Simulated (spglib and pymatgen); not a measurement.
**SmAgO₂: one structure**

```
CELL_PARAMETERS angstrom
      1.81686     1.04897     6.20403
     -1.81686     1.04897     6.20403
      0.00000    -2.09793     6.20403
ATOMIC_POSITIONS crystal
  Sm 0.50000 0.50000 0.50000
  Ag 0.00000 0.00000 0.00000
  O  0.11001 0.11001 0.11001
  O  0.88999 0.88999 0.88999
```

**Question.** Compute the reciprocal basis b1, b2, b3 (a_i·b_j = 2π δ_ij).

**Answer.** rows in 1/Å:
```
 1.7291   0.9983   0.3376
-1.7291   0.9983   0.3376
 0.0000  -1.9966   0.3376
```

Zone volume 3.496 Å⁻³.

**Question.** Reduce the Γ-centred 14×14×14 Monkhorst–Pack mesh by symmetry and time reversal: how many points are left?

**Answer.** 288 of 2744.

**Question.** Give a standard band path and its points in this reciprocal basis.

**Answer.** Several could match; the one computed here: the path of Hinuma et al. (seekpath, lattice type hR1): Γ–T, T–H_2, H_0–L, L–Γ, Γ–S_0, S_2–F, F–Γ.

| point | k1 | k2 | k3 |
|---|---|---|---|
| Γ | 0.0000 | 0.0000 | 0.0000 |
| T | 0.5000 | 0.5000 | 0.5000 |
| H_2 | 0.8143 | 0.1857 | 0.5000 |
| H_0 | 0.5000 | -0.1857 | 0.1857 |
| L | 0.5000 | 0.0000 | 0.0000 |
| S_0 | 0.3429 | -0.3429 | 0.0000 |
| S_2 | 0.6571 | 0.0000 | 0.3429 |
| F | 0.5000 | 0.0000 | 0.5000 |

Coordinates from mp-753226 of the Materials Project (computed, not measured). Analysis: spglib and pymatgen, 0.01 Å.
